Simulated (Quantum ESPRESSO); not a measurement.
## BaO (P6₃mc) under strain

```
BaO
1.0
    4.36116     0.00000     0.00000
   -2.18058     3.77688     0.00000
    0.00000     0.00000     6.60558
Ba O
2 2
Direct
  0.66667   0.33333   0.48997
  0.33333   0.66667   0.98997
  0.66667   0.33333   0.88503
  0.33333   0.66667   0.38503
```
The geometry is a computed Materials Project entry, not a measured one. It is BaO in P6₃mc; whether this form has been observed was not checked. Stability against distortions was not tested.

Isotropic strain: all lattice vectors are scaled together, so the volume changes by about three times as much; fractional positions kept.

Method: field gradients by the PAW reconstruction of the field gradient on a scalar-relativistic PBE ground state (a modified build of Quantum ESPRESSO, JTH datasets), 22.5 Ha, k-mesh 6×6×4 through Γ. Values are those of the named site's first atom. Cores are frozen. Against all-electron runs on small test molecules, this scheme's |Vzz| missed by −2 to +6 % on O. Ba had no test against all-electron runs. Spin–orbit coupling is left out, a limit on Ba.

Unchanged cell: Vzz Ba (a.u.) = 0.382.

**Question.** How do these values move along the path (lattice scale factor: 0.98, 1.02)?

**Answer.** 
```json
[
 {"lattice scale factor": "0.98", "Vzz Ba (a.u.)": "0.415"},
 {"lattice scale factor": "1", "Vzz Ba (a.u.)": "0.382"},
 {"lattice scale factor": "1.02", "Vzz Ba (a.u.)": "0.351"}
]
```
